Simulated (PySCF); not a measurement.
Gas-phase reaction: 2 SnH4 + F2 = 2 SnH3F + H2

Computed with PySCF and rigid-rotor harmonic-oscillator thermochemistry at 1 bar. † marks an energy on the PBE0/def2-TZVP geometry and frequencies; other levels use their own. MP2 and CCSD(T) freeze the core. All species are closed-shell singlets. B3LYP is the form with VWN-RPA correlation. Sn: scalar-relativistic def2 core potential, no spin-orbit coupling. SnH3F: computed as isolated molecules; such fragments, hydroxides, amides, oligomers or adducts are transient or little studied in the gas. MP2 isn't extrapolated to the basis-set limit. CCSD(T) isn't extrapolated to the basis-set limit.

```csv
level,"ΔH°(298 K), kJ"
B3LYP/def2-TZVP†,-616
BLYP/def2-TZVP†,-602
CCSD(T)/def2-SVP†,-578
MP2/def2-SVP†,___
PBE/def2-SVP,___
r2SCAN/def2-TZVP†,___
ωB97M-V/def2-TZVP†,-616
```

Problem. Complete the blanks.

Solution. 
- MP2/def2-SVP†, ΔH°(298 K), kJ: -621
- PBE/def2-SVP, ΔH°(298 K), kJ: -548
- r2SCAN/def2-TZVP†, ΔH°(298 K), kJ: -620
